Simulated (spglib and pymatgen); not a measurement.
Space group Pnma (No. 62); a = 6.131 Å, b = 3.585 Å, c = 6.931 Å, α = β = γ = 90.00°

```
atom  site  symmetry       x       y       z
----  ----  --------  ------  ------  ------
Nb      4c       .m.  0.0257  0.2500  0.8280
Co      4c       .m.  0.1455  0.2500  0.4389
P       4c       .m.  0.2805  0.2500  0.1195
```

All P atoms are moved by 0.15 Å along [001], the rest is kept.

What space group results, and how do the sites split?

Orthorhombic, point group mm2 (order 4, from 8), Pearson symbol oP12. Geometry alone; nothing is said of energy. Sites in one of the equivalent settings:

Space group Pmn2₁ (No. 31); a = 3.585 Å, b = 6.131 Å, c = 6.931 Å, α = β = γ = 90.00°

```csv
atom,site,symmetry,x,y,z
Nb,2a,m..,0.5000,0.2243,0.3280
Nb,2a,m..,0.0000,0.2757,0.6720
Co,2a,m..,0.0000,0.3955,0.0611
Co,2a,m..,0.0000,0.8955,0.4389
P,2a,m..,0.0000,0.0305,0.0979
P,2a,m..,0.0000,0.5305,0.3588
```

Structure: Materials Project mp-21449, relaxed with DFT. By spglib and pymatgen, symprec 0.01 Å.
